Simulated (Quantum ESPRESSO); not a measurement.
# Al2Se2, 1 layer: a series in biaxial strain, part 5 of 8

Aim: how the results for Al2Se2, 1 layer change with biaxial strain.

Quantum ESPRESSO 7.5; plane-wave DFT, PBE, GBRV ultrasoft pseudopotentials.

So far. Step 3 (Relaxing the ions, -4 %): The relaxation lowers the energy by 11 meV an atom. Step 6 (Bands along a path, -4 %): Along this path the valence top lies between K and Γ and the conduction bottom at K.

**7. Relaxing the ions, -3 %**

m1.relax.in reads:

```
&control
  prefix = 'm1.relax'
  outdir = './out'
  pseudo_dir = './pseudo'
  nstep = 40
  forc_conv_thr = 0.0003
  calculation = 'relax'
  tstress = .true.
/
&system
  ibrav = 0
  nat = 4
  ntyp = 2
  ecutwfc = 50
  ecutrho = 250
  occupations = 'smearing'
  smearing = 'fd'
  degauss = 0.002
/
&electrons
  conv_thr = 1e-09
  mixing_beta = 0.4
  electron_maxstep = 120
  mixing_mode = 'plain'
/
&ions
/
ATOMIC_SPECIES
  Se  78.9710  se_pbe_v1.uspp.F.UPF
  Al  26.9815  al_pbe_v1.uspp.F.UPF
CELL_PARAMETERS angstrom
  3.66228747215000 0.00000000000000 0.00000000000000
  -1.83114373559000 3.17163398623000 0.00000000000000
  0.00000000000000 0.00000000000000 19.54041475200000
ATOMIC_POSITIONS crystal
  Se  0.333333333300 0.666666666700 0.374237673200
  Al  0.000000000000 0.000000000000 0.433912124600
  Al  0.000000000000 0.000000000000 0.566087875400
  Se  0.333333333300 0.666666666700 0.625762326800
K_POINTS automatic
  12 12 1 0 0 0
```

On the command line:

```sh
OMP_NUM_THREADS=1 mpirun -n 4 pw.x -nk 4 -in m1.relax.in > m1.relax.out
```

What it wrote:

```text
[banner, memory and clock lines left out]
Program PWSCF v.7.5 starts
[...]
Message from routine setup:
[...]
number of electrons       =        18.00
     number of Kohn-Sham states=           13
     kinetic-energy cutoff     =      50.0000  Ry
     charge density cutoff     =     250.0000  Ry
[...]
number of k points=    19  Fermi-Dirac smearing, width (Ry)=  0.0020
[...]
Dense  grid:   102275 G-vectors     FFT dimensions: (  36,  36, 192)
[...]
negative rho (up, down):  1.081E-04 0.000E+00
     Starting wfcs are   16 randomized atomic wfcs
[...]
negative rho (up, down):  4.725E-05 0.000E+00
[...]
estimated scf accuracy    <       0.09483254 Ry
[...]
negative rho (up, down):  8.176E-05 0.000E+00
[...]
estimated scf accuracy    <       0.02072724 Ry
[...]
negative rho (up, down):  1.106E-04 0.000E+00
[...]
estimated scf accuracy    <       0.00482882 Ry
[...]
negative rho (up, down):  1.351E-04 0.000E+00
[...]
estimated scf accuracy    <       0.00077848 Ry
[...]
negative rho (up, down):  1.502E-04 0.000E+00
[...]
estimated scf accuracy    <       0.00003404 Ry
[...]
negative rho (up, down):  1.570E-04 0.000E+00
[...]
estimated scf accuracy    <       0.00001286 Ry
[...]
negative rho (up, down):  1.617E-04 0.000E+00
[...]
estimated scf accuracy    <       0.00000024 Ry
[...]
negative rho (up, down):  1.644E-04 0.000E+00
[...]
estimated scf accuracy    <       0.00000006 Ry
[...]
negative rho (up, down):  1.661E-04 0.000E+00
[...]
estimated scf accuracy    <          1.2E-09 Ry
[...]
negative rho (up, down):  1.686E-04 0.000E+00
[...]
the Fermi energy is    -0.4648 ev
!    total energy              =    -100.82437794 Ry
     estimated scf accuracy    <          1.9E-10 Ry
     smearing contrib. (-TS)   =      -0.00000000 Ry
     internal energy E=F+TS    =    -100.82437794 Ry
[...]
one-electron contribution =    -218.65476190 Ry
     hartree contribution      =     113.58015952 Ry
     xc contribution           =     -68.05462651 Ry
     ewald contribution        =      72.30485094 Ry
     convergence has been achieved in  10 iterations
     negative rho (up, down):  1.686E-04 0.000E+00
[...]
Total force =     0.034785     Total SCF correction =     0.000024
[...]
negative rho (up, down):  1.686E-04 0.000E+00
[...]
negative rho (up, down):  1.722E-04 0.000E+00
[...]
negative rho (up, down):  1.697E-04 0.000E+00
[...]
estimated scf accuracy    <       0.00005421 Ry
[...]
negative rho (up, down):  1.697E-04 0.000E+00
[...]
estimated scf accuracy    <       0.00002353 Ry
[...]
negative rho (up, down):  1.698E-04 0.000E+00
[...]
estimated scf accuracy    <       0.00000354 Ry
[...]
negative rho (up, down):  1.701E-04 0.000E+00
[...]
estimated scf accuracy    <       0.00000022 Ry
[...]
negative rho (up, down):  1.704E-04 0.000E+00
[...]
estimated scf accuracy    <       0.00000002 Ry
[...]
negative rho (up, down):  1.710E-04 0.000E+00
[...]
the Fermi energy is    -0.4691 ev
!    total energy              =    -100.82530612 Ry
     estimated scf accuracy    <          7.5E-10 Ry
     smearing contrib. (-TS)   =      -0.00000000 Ry
     internal energy E=F+TS    =    -100.82530612 Ry
[...]
one-electron contribution =    -217.92645083 Ry
     hartree contribution      =     113.22284849 Ry
     xc contribution           =     -68.04205011 Ry
     ewald contribution        =      71.92034633 Ry
     convergence has been achieved in   6 iterations
     negative rho (up, down):  1.710E-04 0.000E+00
[...]
Total force =     0.019081     Total SCF correction =     0.000025
[...]
negative rho (up, down):  1.710E-04 0.000E+00
[...]
negative rho (up, down):  1.753E-04 0.000E+00
[...]
negative rho (up, down):  1.711E-04 0.000E+00
[...]
estimated scf accuracy    <       0.00005198 Ry
[...]
negative rho (up, down):  1.703E-04 0.000E+00
[...]
estimated scf accuracy    <       0.00002408 Ry
[...]
negative rho (up, down):  1.698E-04 0.000E+00
[...]
estimated scf accuracy    <       0.00000308 Ry
[...]
negative rho (up, down):  1.699E-04 0.000E+00
[...]
estimated scf accuracy    <       0.00000018 Ry
[...]
negative rho (up, down):  1.701E-04 0.000E+00
[...]
estimated scf accuracy    <       0.00000001 Ry
[...]
negative rho (up, down):  1.702E-04 0.000E+00
[...]
estimated scf accuracy    <          6.8E-10 Ry
[...]
negative rho (up, down):  1.704E-04 0.000E+00
[...]
the Fermi energy is    -0.4768 ev
!    total energy              =    -100.82571679 Ry
     estimated scf accuracy    <          9.1E-11 Ry
     smearing contrib. (-TS)   =      -0.00000000 Ry
     internal energy E=F+TS    =    -100.82571679 Ry
[...]
one-electron contribution =    -217.06593821 Ry
     hartree contribution      =     112.79898844 Ry
     xc contribution           =     -68.02976280 Ry
     ewald contribution        =      71.47099578 Ry
     convergence has been achieved in   7 iterations
     negative rho (up, down):  1.704E-04 0.000E+00
[...]
Total force =     0.009060     Total SCF correction =     0.000025
[...]
negative rho (up, down):  1.704E-04 0.000E+00
[...]
negative rho (up, down):  1.745E-04 0.000E+00
[...]
negative rho (up, down):  1.710E-04 0.000E+00
[...]
estimated scf accuracy    <       0.00002148 Ry
[...]
negative rho (up, down):  1.698E-04 0.000E+00
[...]
estimated scf accuracy    <       0.00000753 Ry
[...]
negative rho (up, down):  1.691E-04 0.000E+00
[...]
estimated scf accuracy    <       0.00000145 Ry
[...]
negative rho (up, down):  1.689E-04 0.000E+00
[...]
estimated scf accuracy    <       0.00000012 Ry
[...]
negative rho (up, down):  1.689E-04 0.000E+00
[...]
estimated scf accuracy    <       0.00000001 Ry
[...]
negative rho (up, down):  1.688E-04 0.000E+00
[...]
estimated scf accuracy    <          2.3E-09 Ry
[...]
negative rho (up, down):  1.689E-04 0.000E+00
[...]
estimated scf accuracy    <          3.8E-10 Ry
[...]
negative rho (up, down):  1.689E-04 0.000E+00
[...]
the Fermi energy is    -0.4853 ev
!    total energy              =    -100.82584808 Ry
     estimated scf accuracy    <          1.8E-11 Ry
     smearing contrib. (-TS)   =      -0.00000000 Ry
     internal energy E=F+TS    =    -100.82584808 Ry
[...]
one-electron contribution =    -216.33264082 Ry
     hartree contribution      =     112.43584516 Ry
     xc contribution           =     -68.02177149 Ry
     ewald contribution        =      71.09271907 Ry
     convergence has been achieved in   8 iterations
     negative rho (up, down):  1.689E-04 0.000E+00
[...]
Total force =     0.008563     Total SCF correction =     0.000011
[...]
negative rho (up, down):  1.689E-04 0.000E+00
[...]
negative rho (up, down):  1.753E-04 0.000E+00
[...]
negative rho (up, down):  1.701E-04 0.000E+00
[...]
estimated scf accuracy    <       0.00003052 Ry
[...]
negative rho (up, down):  1.681E-04 0.000E+00
[...]
estimated scf accuracy    <       0.00001588 Ry
[...]
negative rho (up, down):  1.669E-04 0.000E+00
[...]
estimated scf accuracy    <       0.00000156 Ry
[...]
negative rho (up, down):  1.665E-04 0.000E+00
[...]
estimated scf accuracy    <       0.00000007 Ry
[...]
negative rho (up, down):  1.663E-04 0.000E+00
[...]
estimated scf accuracy    <          6.7E-09 Ry
[...]
negative rho (up, down):  1.662E-04 0.000E+00
[...]
estimated scf accuracy    <          2.4E-10 Ry
[...]
negative rho (up, down):  1.662E-04 0.000E+00
[...]
estimated scf accuracy    <          3.3E-11 Ry
[...]
negative rho (up, down):  1.661E-04 0.000E+00
[...]
the Fermi energy is    -0.4974 ev
!    total energy              =    -100.82597314 Ry
     estimated scf accuracy    <          1.4E-12 Ry
     smearing contrib. (-TS)   =      -0.00000000 Ry
     internal energy E=F+TS    =    -100.82597314 Ry
[...]
one-electron contribution =    -215.42500540 Ry
     hartree contribution      =     111.98484939 Ry
     xc contribution           =     -68.01402361 Ry
     ewald contribution        =      70.62820648 Ry
     convergence has been achieved in   8 iterations
     negative rho (up, down):  1.661E-04 0.000E+00
[...]
Total force =     0.008817     Total SCF correction =     0.000000
[...]
negative rho (up, down):  1.661E-04 0.000E+00
[...]
negative rho (up, down):  1.740E-04 0.000E+00
[...]
negative rho (up, down):  1.669E-04 0.000E+00
[...]
estimated scf accuracy    <       0.00003569 Ry
[...]
negative rho (up, down):  1.641E-04 0.000E+00
[...]
estimated scf accuracy    <       0.00001883 Ry
[...]
negative rho (up, down):  1.627E-04 0.000E+00
[...]
estimated scf accuracy    <       0.00000235 Ry
[...]
negative rho (up, down):  1.621E-04 0.000E+00
[...]
estimated scf accuracy    <       0.00000006 Ry
[...]
negative rho (up, down):  1.618E-04 0.000E+00
[...]
estimated scf accuracy    <          6.1E-09 Ry
[...]
negative rho (up, down):  1.617E-04 0.000E+00
[...]
estimated scf accuracy    <          4.0E-10 Ry
[...]
negative rho (up, down):  1.616E-04 0.000E+00
[...]
estimated scf accuracy    <          5.0E-11 Ry
[...]
negative rho (up, down):  1.615E-04 0.000E+00
[...]
the Fermi energy is    -0.5126 ev
!    total energy              =    -100.82609660 Ry
     estimated scf accuracy    <          4.1E-12 Ry
     smearing contrib. (-TS)   =      -0.00000000 Ry
     internal energy E=F+TS    =    -100.82609660 Ry
[...]
one-electron contribution =    -214.37895047 Ry
     hartree contribution      =     111.46373709 Ry
     xc contribution           =     -68.00690281 Ry
     ewald contribution        =      70.09601960 Ry
     convergence has been achieved in   8 iterations
     negative rho (up, down):  1.615E-04 0.000E+00
[...]
Total force =     0.006727     Total SCF correction =     0.000005
[...]
negative rho (up, down):  1.615E-04 0.000E+00
[...]
negative rho (up, down):  1.651E-04 0.000E+00
[...]
negative rho (up, down):  1.609E-04 0.000E+00
[...]
estimated scf accuracy    <       0.00001545 Ry
[...]
negative rho (up, down):  1.590E-04 0.000E+00
[...]
estimated scf accuracy    <       0.00000960 Ry
[...]
negative rho (up, down):  1.578E-04 0.000E+00
[...]
estimated scf accuracy    <       0.00000119 Ry
[...]
negative rho (up, down):  1.573E-04 0.000E+00
[...]
estimated scf accuracy    <       0.00000006 Ry
[...]
negative rho (up, down):  1.571E-04 0.000E+00
[...]
estimated scf accuracy    <          2.0E-09 Ry
[...]
negative rho (up, down):  1.569E-04 0.000E+00
[...]
estimated scf accuracy    <          1.6E-10 Ry
[...]
negative rho (up, down):  1.568E-04 0.000E+00
[...]
the Fermi energy is    -0.5231 ev
!    total energy              =    -100.82615370 Ry
     estimated scf accuracy    <          1.1E-11 Ry
     smearing contrib. (-TS)   =      -0.00000000 Ry
     internal energy E=F+TS    =    -100.82615370 Ry
[...]
one-electron contribution =    -213.71901858 Ry
     hartree contribution      =     111.13382986 Ry
     xc contribution           =     -68.00397624 Ry
     ewald contribution        =      69.76301126 Ry
     convergence has been achieved in   7 iterations
     negative rho (up, down):  1.568E-04 0.000E+00
[...]
Total force =     0.002489     Total SCF correction =     0.000002
[...]
negative rho (up, down):  1.568E-04 0.000E+00
[...]
negative rho (up, down):  1.573E-04 0.000E+00
[...]
negative rho (up, down):  1.573E-04 0.000E+00
[...]
estimated scf accuracy    <       0.00000036 Ry
[...]
negative rho (up, down):  1.573E-04 0.000E+00
[...]
estimated scf accuracy    <       0.00000013 Ry
[...]
negative rho (up, down):  1.573E-04 0.000E+00
[...]
estimated scf accuracy    <       0.00000005 Ry
[...]
negative rho (up, down):  1.573E-04 0.000E+00
[...]
estimated scf accuracy    <          2.3E-09 Ry
[...]
negative rho (up, down):  1.573E-04 0.000E+00
[...]
estimated scf accuracy    <          3.2E-10 Ry
[...]
negative rho (up, down):  1.572E-04 0.000E+00
[...]
estimated scf accuracy    <          1.4E-11 Ry
[...]
negative rho (up, down):  1.572E-04 0.000E+00
[...]
the Fermi energy is    -0.5237 ev
!    total energy              =    -100.82615952 Ry
     estimated scf accuracy    <          7.3E-12 Ry
     smearing contrib. (-TS)   =      -0.00000000 Ry
     internal energy E=F+TS    =    -100.82615952 Ry
[...]
one-electron contribution =    -213.71478728 Ry
     hartree contribution      =     111.13104298 Ry
     xc contribution           =     -68.00486298 Ry
     ewald contribution        =      69.76244776 Ry
     convergence has been achieved in   7 iterations
     negative rho (up, down):  1.572E-04 0.000E+00
[...]
Total force =     0.000483     Total SCF correction =     0.000007
[...]
negative rho (up, down):  1.572E-04 0.000E+00
[...]
```

The job ended after 1.7 min (4 MPI ranks of Arm Neoverse V1, shared host; peak memory 0.79 GiB; 6.7 min of CPU time).

Relaxation path:

```
step  energy less that of the first step (eV)  largest force (eV/Å)
   1                                   0.0000                0.4651
   2                                  -0.0126                0.3035
   3                                  -0.0182                0.1577
   4                                  -0.0200                0.1351
   5                                  -0.0217                0.1595
   6                                  -0.0234                0.1200
   7                                  -0.0242                0.0396
   8                                  -0.0242                0.0062
```

The atoms that moved most (Å):

```
atom     dx     dy      dz  length
 Se4  0.000  0.000   0.054   0.054
 Se1  0.000  0.000  -0.054   0.054
```

The relaxed structure:

```xyz
4
Lattice="3.6623 0.0000 0.0000 -1.8311 3.1716 0.0000 0.0000 0.0000 19.5404" Properties=species:S:1:pos:R:3
Se    0.0000    2.1144    7.2584
Al    0.0000    0.0000    8.4771
Al    0.0000    0.0000   11.0633
Se    0.0000    2.1144   12.2820
```

The relaxation lowers the energy by 6 meV an atom.

This step gave:

| Property | Result |
| --- | --- |
| free energy | -1371.8098 eV |
| Fermi energy | -0.5237 eV |

**8. Ground state, -3 %**

m1.scf.in reads:

```
&control
  prefix = 'm1.scf'
  outdir = './out'
  pseudo_dir = './pseudo'
  calculation = 'scf'
  tprnfor = .true.
/
&system
  ibrav = 0
  nat = 4
  ntyp = 2
  ecutwfc = 40
  ecutrho = 200
  occupations = 'smearing'
  smearing = 'fd'
  degauss = 0.002
  nbnd = 13
/
&electrons
  conv_thr = 1e-09
  mixing_beta = 0.4
  electron_maxstep = 120
  mixing_mode = 'plain'
/
ATOMIC_SPECIES
  Se  78.9710  se_pbe_v1.uspp.F.UPF
  Al  26.9815  al_pbe_v1.uspp.F.UPF
CELL_PARAMETERS angstrom
  3.66228747215000 0.00000000000000 0.00000000000000
  -1.83114373559000 3.17163398623000 0.00000000000000
  0.00000000000000 0.00000000000000 19.54041475200000
ATOMIC_POSITIONS crystal
  Se  0.333333333300 0.666666666700 0.371454403800
  Al  0.000000000000 0.000000000000 0.433825750000
  Al  0.000000000000 0.000000000000 0.566174250000
  Se  0.333333333300 0.666666666700 0.628545596200
K_POINTS automatic
  12 12 1 0 0 0
```

On the command line:

```sh
OMP_NUM_THREADS=1 mpirun -n 4 pw.x -nk 4 -in m1.scf.in > m1.scf.out
```

What it wrote:

```text
[banner, memory and clock lines left out]
Program PWSCF v.7.5 starts
[...]
Message from routine setup:
[...]
number of electrons       =        18.00
     number of Kohn-Sham states=           13
     kinetic-energy cutoff     =      40.0000  Ry
     charge density cutoff     =     200.0000  Ry
[...]
number of k points=    19  Fermi-Dirac smearing, width (Ry)=  0.0020
[...]
Dense  grid:    73199 G-vectors     FFT dimensions: (  32,  32, 180)
[...]
negative rho (up, down):  1.677E-04 0.000E+00
     Starting wfcs are   16 randomized atomic wfcs
[...]
negative rho (up, down):  2.264E-04 0.000E+00
[...]
estimated scf accuracy    <       0.09412299 Ry
[...]
negative rho (up, down):  2.728E-04 0.000E+00
[...]
estimated scf accuracy    <       0.02180440 Ry
[...]
negative rho (up, down):  2.937E-04 0.000E+00
[...]
estimated scf accuracy    <       0.00848159 Ry
[...]
negative rho (up, down):  3.065E-04 0.000E+00
[...]
estimated scf accuracy    <       0.00077341 Ry
[...]
negative rho (up, down):  3.160E-04 0.000E+00
[...]
estimated scf accuracy    <       0.00005620 Ry
[...]
negative rho (up, down):  3.198E-04 0.000E+00
[...]
estimated scf accuracy    <       0.00001403 Ry
[...]
negative rho (up, down):  3.224E-04 0.000E+00
[...]
estimated scf accuracy    <       0.00000020 Ry
[...]
negative rho (up, down):  3.240E-04 0.000E+00
[...]
estimated scf accuracy    <       0.00000007 Ry
[...]
negative rho (up, down):  3.251E-04 0.000E+00
[...]
estimated scf accuracy    <          8.2E-09 Ry
[...]
negative rho (up, down):  3.267E-04 0.000E+00
[...]
the Fermi energy is    -0.5237 ev
!    total energy              =    -100.82603545 Ry
     estimated scf accuracy    <          5.0E-10 Ry
     smearing contrib. (-TS)   =      -0.00000000 Ry
     internal energy E=F+TS    =    -100.82603545 Ry
[...]
one-electron contribution =    -213.71403225 Ry
     hartree contribution      =     111.13089483 Ry
     xc contribution           =     -68.00534578 Ry
     ewald contribution        =      69.76244776 Ry
     convergence has been achieved in  10 iterations
     negative rho (up, down):  3.267E-04 0.000E+00
[...]
Total force =     0.000489     Total SCF correction =     0.000056
[...]
```

The job ended after 13 s (4 MPI ranks; peak memory 0.42 GiB; 51 s of CPU time).

Numbers from this step:

* free energy: -1371.8081 eV
* valence top, on the run's zero: -1.709 eV
* conduction bottom, on the run's zero: 0.3839 eV
* gap by band count: 2.093 eV

(Part 5 of 8 ends here.)

[Logs are printed without paths, hosts, clocks, repeated set-up lines and the standing remarks that a program may print on its own settings, such as how far it seeks lower states.]

[Hosts, paths, dates, database ids (printed as entryN), source tags and the programs' standing remarks are cut or masked in the printed files.]

[Maps of the electrostatic potential energy from the unnamed code leave out the sawtooth potential of an applied field or a dipole correction, so their vacuum need not be flat; planar profiles and work functions include it.]
